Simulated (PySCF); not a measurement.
Gas-phase reaction: SnH₂Cl₂ + H₂ = SnH₂ + 2 HCl

Energies from PySCF, thermal terms from the rigid-rotor harmonic-oscillator model, ideal gas at 1 bar. † marks an energy on the PBE0/def2-TZVP geometry and frequencies. MP2 freezes the core. All species are closed-shell singlets. Sn: scalar-relativistic def2 core potential, no spin-orbit coupling. SnH₂Cl₂, SnH₂: computed as isolated molecules; such fragments, hydroxides, amides, oligomers or adducts are transient or little studied in the gas. MP2 isn't extrapolated to the basis-set limit; its ΔH°(298 K) is 235.1 kJ in def2-SVP and 238.7 kJ in def2-TZVPP. The harmonic model lacks anharmonicity and excited electronic states, which grow with temperature; levels with a mode under 35 cm⁻¹ are left out. Soft modes under 120 cm⁻¹ make the harmonic entropy rough for SnH₂Cl₂.

ΔH° and ΔS° at 298 K: HF/def2-TZVP† 224 kJ, 158 J/K; M06-2X/def2-TZVP† 264 kJ, 158 J/K; MP2/def2-TZVPP† 239 kJ, 158 J/K; PBE/def2-TZVP† 223 kJ, 158 J/K.

Question: With the heat capacities included, give log10 K (1 bar) at 1000, 1400, 1600, 2000, 2500 K from HF/def2-TZVP†, M06-2X/def2-TZVP†, MP2/def2-TZVPP†, PBE/def2-TZVP†.

Answer: 
| T (K) | HF/def2-TZVP† | M06-2X/def2-TZVP† | MP2/def2-TZVPP† | PBE/def2-TZVP† |
|---|---|---|---|---|
| 1000 | -3.8 | -5.9 | -4.6 | -3.7 |
| 1400 | -0.6 | -2.1 | -1.2 | -0.6 |
| 1600 | 0.3 | -1.0 | -0.1 | 0.4 |
| 2000 | 1.7 | 0.6 | 1.3 | 1.7 |
| 2500 | 2.7 | 1.9 | 2.4 | 2.7 |
